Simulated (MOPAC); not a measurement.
Job for MOPAC: AM1 on C2H2 (SMILES [C]=C), a point of a bond scan (R = 1.087 Å).

```
AM1 1SCF PRECISE CHARGE=0 THREADS=1
C2H2

C     -0.43460283 1     0.06538918 1     0.17880893 1
C      0.74775427 1    -0.11250512 1    -0.30764904 1
H     -0.60153412 1     0.79282347 1     0.96960983 1
H     -1.27737453 1    -0.51012788 1    -0.19656920 1
```

The log:

```
*******************************************************************************
 **                                                                           **
 **                              MOPAC v23.2.5                                **
 **                                                                           **
 *******************************************************************************
 ** MOPAC's Digital Object Identifier: https://doi.org/10.5281/zenodo.6511958 **
 **                                                                           **
 ** Please cite the open-source release paper for use of this MOPAC version:  **
 ** J. E. Moussa and J. J. P. Stewart (2026)                                  **
 ** MOPAC: An open-source semiempirical molecular orbital program             **
 ** J. Open Source Softw., 11(119), 8025, https://doi.org/10.21105/joss.08025 **
 *******************************************************************************

                              AM1 CALCULATION RESULTS

 *******************************************************************************
 *  AM1        - The AM1 Hamiltonian to be used
 *
 *
 *
 *                 CHARGE ON SYSTEM = 0
 *
 *
 *
 *  PRECISE    - TIGHTER CRITERIA TO BE USED
 *  1SCF       - DO 1 SCF AND THEN STOP
 *  THREADS=1  - MULTI-THREADING NOT USED
 *  T=         - A TIME OF 172800.0 SECONDS REQUESTED
 *  DUMP=N     - RESTART FILE WRITTEN EVERY 7200.0 SECONDS REQUESTED
 *******************************************************************************
AM1 1SCF PRECISE CHARGE=0 THREADS=1
 C2H2

   ATOM   CHEMICAL          X               Y               Z
  NUMBER   SYMBOL      (ANGSTROMS)     (ANGSTROMS)     (ANGSTROMS)

     1       C         -0.43460283  *   0.06538918  *   0.17880893  *
     2       C          0.74775427  *  -0.11250512  *  -0.30764904  *
     3       H         -0.60153412  *   0.79282347  *   0.96960983  *
     4       H         -1.27737453  *  -0.51012788  *  -0.19656920  *



          CARTESIAN COORDINATES

    NO.       ATOM           X           Y           Z

     1         C         -0.4346      0.0654      0.1788
     2         C          0.7478     -0.1125     -0.3076
     3         H         -0.6015      0.7928      0.9696
     4         H         -1.2774     -0.5101     -0.1966

  H: (AM1): M.J.S. DEWAR ET AL, J. AM. CHEM. SOC. 107 3902-3909 (1985)
  C: (AM1): M.J.S. DEWAR ET AL, J. AM. CHEM. SOC. 107 3902-3909 (1985)

           Empirical Formula: C2 H2  =     4 atoms



      MOLECULAR POINT GROUP   :   C2v


      RHF CALCULATION, NO. OF DOUBLY OCCUPIED LEVELS = 5


 -------------------------------------------------------------------------------
 AM1 1SCF PRECISE CHARGE=0 THREADS=1
 C2H2



     1SCF WAS SPECIFIED, SO BFGS WAS NOT USED
     SCF FIELD WAS ACHIEVED


                              AM1 CALCULATION
                                                       MOPAC v23.2.5 Linux




          FINAL HEAT OF FORMATION =        113.71957 KCAL/MOL =     475.80266 KJ/MOL


          COSMO AREA              =         68.69 SQUARE ANGSTROMS
          COSMO VOLUME            =         50.98 CUBIC ANGSTROMS

          IONIZATION POTENTIAL    =         11.036786 EV
          HOMO LUMO ENERGIES (EV) =        -11.037 -0.252
          NO. OF FILLED LEVELS    =          5
          MOLECULAR WEIGHT        =         26.0378         POINT GROUP:  C2v

          MOLECULAR DIMENSIONS (Angstroms)

            Atom       Atom       Distance
            H     4    C     2     2.06678
            H     3    C     2     1.67079
            C     1    H     3     0.00000


          SCF CALCULATIONS        =          1





   ATOM   CHEMICAL          X               Y               Z
  NUMBER   SYMBOL      (ANGSTROMS)     (ANGSTROMS)     (ANGSTROMS)

     1       C         -0.43460283  *   0.06538918  *   0.17880893  *
     2       C          0.74775427  *  -0.11250512  *  -0.30764904  *
     3       H         -0.60153412  *   0.79282347  *   0.96960983  *
     4       H         -1.27737453  *  -0.51012788  *  -0.19656920  *

                             CARTESIAN COORDINATES

   1    C       -0.434602830     0.065389180     0.178808930
   2    C        0.747754270    -0.112505120    -0.307649040
   3    H       -0.601534120     0.792823470     0.969609830
   4    H       -1.277374530    -0.510127880    -0.196569200


           Empirical Formula: C2 H2  =     4 atoms



      MOLECULAR POINT GROUP   :   C2v


                  EIGENVALUES
 -32.90768 -19.16181 -15.17735 -11.11684 -11.03679  -0.25179   1.39572   4.27425
   4.47610   5.18656


              NET ATOMIC CHARGES AND DIPOLE CONTRIBUTIONS

  ATOM NO.   TYPE          CHARGE      No. of ELECS.   s-Pop       p-Pop
    1          C          -0.548449        4.5484     1.26593     3.28252
    2          C           0.165960        3.8340     1.76634     2.06770
    3          H           0.191245        0.8088     0.80876
    4          H           0.191245        0.8088     0.80876
 DIPOLE           X         Y         Z       TOTAL
 POINT-CHG.     0.015    -0.002    -0.006     0.016
 HYBRID        -1.613     0.243     0.664     1.761
 SUM           -1.598     0.240     0.657     1.744


          ATOMIC ORBITAL ELECTRON POPULATIONS

     Atom    s        px        py        pz
    1  C   1.26593   1.03746   1.12548   1.11957
    2  C   1.76634   0.98797   0.48871   0.59102
    3  H   0.80876
    4  H   0.80876

 **********************
 *                    *
 * JOB ENDED NORMALLY *
 *                    *
 **********************




 == MOPAC DONE ==
```

The run finished.

Cost: roughly 0.03 core-seconds.
